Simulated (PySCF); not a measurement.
Gas-phase reaction: SnCl2 + CCl3 = SnCl4 + CCl

Computed with PySCF and rigid-rotor harmonic-oscillator thermochemistry at 1 bar. † marks an energy on the PBE0/def2-TZVP geometry and frequencies; other levels use their own. MP2 and CCSD(T) freeze the core. Open shells (unrestricted): CCl3 (multiplicity 2), CCl (multiplicity 2); the rest are closed-shell singlets. Spin-orbit splitting is ignored; it lowers the true energy and changes the entropy of CCl. Sn: scalar-relativistic def2 core potential, no spin-orbit coupling. MP2 isn't extrapolated to the basis-set limit. CCSD(T) isn't extrapolated to the basis-set limit.

| level | ΔH°(298 K), kJ |
|---|---|
| CCSD(T)/def2-SVP† | ? |
| M06-2X/def2-TZVP† | ? |
| MP2/def2-TZVPP† | ? |
| PBE/def2-SVP | 141 |
| PBE0/def2-QZVP† | 110 |
| ωB97M-V/def2-TZVP† | 80 |

Problem. Some entries are withheld; supply them.

Solution. 
- CCSD(T)/def2-SVP†, ΔH°(298 K), kJ: 61
- M06-2X/def2-TZVP†, ΔH°(298 K), kJ: 65
- MP2/def2-TZVPP†, ΔH°(298 K), kJ: 90
